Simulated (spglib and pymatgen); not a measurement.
Space group P6₃/mmc (No. 194); a = b = 4.7987 Å, c = 8.0515 Å, α = β = 90.00°, γ = 120.00°

```csv
atom,site,symmetry,x,y,z
Ti,4f,3m.,0.3333,0.6667,0.0624
Cr,6h,mm2,0.3455,0.1728,0.2500
Si,2a,-3m.,0.0000,0.0000,0.0000
```

In the conventional cell, repeated periodically, the Cr atom at (0.3455, 0.1728, 0.2500) of the first cell is replaced by Sc; no atom relaxes.

Task: Give the symmetry of the changed crystal and its independent sites.

Result: Orthorhombic, point group mm2 (order 4, from 24), Pearson symbol oS24. (No energy is implied.) Sites in one of the equivalent settings:

Space group Amm2 (No. 38); a = 8.0515 Å, b = 4.7987 Å, c = 8.3116 Å, α = β = γ = 90.00°

```json
[
 {"atom": "Ti", "site": "4c", "symmetry": ".m.", "x": "0.1876", "y": "0.0000", "z": "0.3333"},
 {"atom": "Ti", "site": "4c", "symmetry": ".m.", "x": "0.3124", "y": "0.0000", "z": "0.6667"},
 {"atom": "Cr", "site": "4d", "symmetry": "m..", "x": "0.0000", "y": "0.2591", "z": "0.0864"},
 {"atom": "Cr", "site": "4e", "symmetry": "m..", "x": "0.5000", "y": "0.2409", "z": "0.4136"},
 {"atom": "Cr", "site": "2a", "symmetry": "mm2", "x": "0.0000", "y": "0.0000", "z": "0.8272"},
 {"atom": "Sc", "site": "2b", "symmetry": "mm2", "x": "0.5000", "y": "0.5000", "z": "0.6728"},
 {"atom": "Si", "site": "4c", "symmetry": ".m.", "x": "0.2500", "y": "0.0000", "z": "0.0000"}
]
```

The structure is the DFT-relaxed one (GGA, GGA+U or r2SCAN) of Materials Project entry mp-1217151. By spglib and pymatgen, symprec 0.01 Å.
